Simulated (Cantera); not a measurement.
Feed: 1 mol CCl4, 3 mol F2, 0.038 mol Si, held at 0.840 bar.

Equilibrium computed with Cantera from the NASA thermochemical tables; the gas is ideal and each condensed phase is pure. Candidate condensed phases: C, Si, SiC; 41 gas species. Condensed phases not in the tables: fluorocarbon polymer. Gases not in the tables: C2F6 and larger saturated fluorocarbons. Kinetics and transport are ignored.

x: gas mole fraction; nothing condenses.

```
T (°C)  x ClF      x Cl  x Cl2  x CF4       x F   x SiF4  x F2
------  -----  --------  -----  -----  --------  -------  ----
602     0.466   2.62e-5  0.272  0.252   1.29e-5  0.00959     ?
802     0.466  0.000627  0.271  0.252  0.000386  0.00959     ?
1002    0.460   0.00560  0.269  0.251   0.00397  0.00955     ?
1202    0.434    0.0275  0.262  0.246    0.0210  0.00936     ?
1402    0.362    0.0897  0.239  0.233    0.0677  0.00884     ?
1602    0.242     0.211  0.190  0.208     0.142  0.00790     ?
1802    0.122     0.363  0.117  0.180     0.210  0.00684     ?
```

Q: Fill in the missing entries.

A: 
- 602, x F2: 2.47e-7
- 802, x F2: 3.26e-6
- 1002, x F2: 1.88e-5
- 1202, x F2: 6.27e-5
- 1402, x F2: 0.000127
- 1602, x F2: 0.000156
- 1802, x F2: 0.000120
